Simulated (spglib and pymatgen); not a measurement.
Space group P6₃/mmc (No. 194); a = 7.0596 Å, b = 7.0596 Å, c = 5.3316 Å, α = 90.00°, β = 90.00°, γ = 120.00°

| atom | site | symmetry | x | y | z |
|---|---|---|---|---|---|
| Pm | 6h | mm2 | 0.1786 | 0.3571 | 0.2500 |
| Al | 2d | -6m2 | 0.6667 | 0.3333 | 0.2500 |

List the strongest reflections for neutron radiation (λ = 1.5401 Å).

Simulated powder pattern, neutron, λ = 1.5401 Å (kinematic, ideal powder, no thermal factors, coherent scattering alone; the 30 strongest lines at most, above 1 %, up to 2θ = 90°):

| 2θ (°) | I/Imax (%) | hkl |
|---|---|---|
| 22.10 | 18 | (1 0 -1 1) |
| 25.20 | 5.2 | (1 1 -2 0) |
| 29.18 | 22 | (2 0 -2 0) |
| 33.58 | 23 | (0002) |
| 33.76 | 100 | (2 0 -2 1) |
| 38.93 | 7.3 | (2 1 -3 0) |
| 42.44 | 3.9 | (1 1 -2 2) |
| 45.07 | 20 | (2 0 -2 2) |
| 47.72 | 5.4 | (3 0 -3 1) |
| 51.74 | 29 | (2 2 -4 0) |
| 52.34 | 8.8 | (2 1 -3 2) |
| 53.65 | 3.5 | (1 0 -1 3) |
| 56.80 | 3.2 | (3 0 -3 2) |
| 56.92 | 3.8 | (3 1 -4 1) |
| 60.16 | 37 | (2 0 -2 3) |
| 60.50 | 5.3 | (4 0 -4 0) |
| 63.10 | 42 | (2 2 -4 2) |
| 63.22 | 31 | (4 0 -4 1) |
| 69.18 | 12 | (3 2 -5 1) |
| 70.58 | 6.9 | (0004) |
| 71.01 | 8.4 | (4 0 -4 2) |
| 73.02 | 5.1 | (4 1 -5 1) |
| 78.06 | 4.6 | (5 0 -5 0) |
| 78.14 | 8.8 | (2 0 -2 4) |
| 83.29 | 22 | (4 0 -4 3) |
| 83.59 | 6.6 | (4 2 -6 0) |
| 83.66 | 4.6 | (2 1 -3 4) |
| 85.99 | 36 | (4 2 -6 1) |
| 87.71 | 8.2 | (5 0 -5 2) |
| 88.76 | 9.1 | (3 2 -5 3) |

Structure: Materials Project mp-1186496, relaxed with DFT. Analysis: spglib and pymatgen, 0.01 Å.
